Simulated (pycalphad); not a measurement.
Source of the numbers: pycalphad with the COST 507 light-alloy database (1999); pressure 1 atm. The database dates from 1999; later assessments differ in places, in temperatures and in the compounds included. Phase fractions are per mole of atoms. Diffusion is slow at the low end, where real alloys seldom reach equilibrium.

**Question.** Give the equilibrium state of Mg-0.68Al-0.49Li (at.%) at 102 °C.

**Answer.** 
```
T = 375.00 K, P = 101325 Pa, N = 1 mol of atoms
G = -12669 J/mol, H = 1843 J/mol, S = 38.70 J/(mol K)  (SER reference)
chemical potentials (J/mol): Mg -12499, Al -19723, Li -37300
phase             fraction      x(Mg)      x(Al)      x(Li)
HCP_A3              0.9937     0.9946     0.0036     0.0018
ALLI                0.0063   0.000713     0.5030     0.4963
```

Database names, with the compositions (at.%) that they take in these runs: ALLI: Al 50 Li 50. HCP_A3 is hcp.
